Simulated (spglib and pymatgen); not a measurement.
**LiMnPO$_{5}$ structure problem**

```
CELL_PARAMETERS angstrom
      5.17989     0.00000     0.00000
     -0.82253     5.21405     0.00000
     -2.08333    -2.35194     6.18583
ATOMIC_POSITIONS crystal
  Li 0.72885 0.35420 0.75895
  Li 0.27115 0.64580 0.24105
  Mn 0.00000 0.00000 0.00000
  Mn 0.00000 0.00000 0.50000
  P  0.32270 0.64630 0.75715
  P  0.67730 0.35370 0.24285
  O  0.88435 0.33110 0.11815
  O  0.11565 0.66890 0.88185
  O  0.74705 0.22120 0.41810
  O  0.25295 0.77880 0.58190
  O  0.68925 0.66090 0.34645
  O  0.31075 0.33910 0.65355
  O  0.37160 0.23430 0.08005
  O  0.62840 0.76570 0.91995
  O  0.89600 0.05260 0.73860
  O  0.10400 0.94740 0.26140
```

Q: Give the reciprocal lattice vectors (with 2π) and the volume of the Brillouin zone.

A: rows in 1/Å:
```
1.2130  0.1914  0.4813
0.0000  1.2050  0.4582
0.0000  0.0000  1.0157
```

Zone volume 1.485 Å⁻³.

Q: How many irreducible k-points remain of a Γ-centred 6×6×4 mesh, with time reversal?

A: 76 of 144.

The structure is the DFT-relaxed one (GGA, GGA+U or r2SCAN) of Materials Project entry mp-1180529. (spglib and pymatgen; tolerance 0.01 Å.)
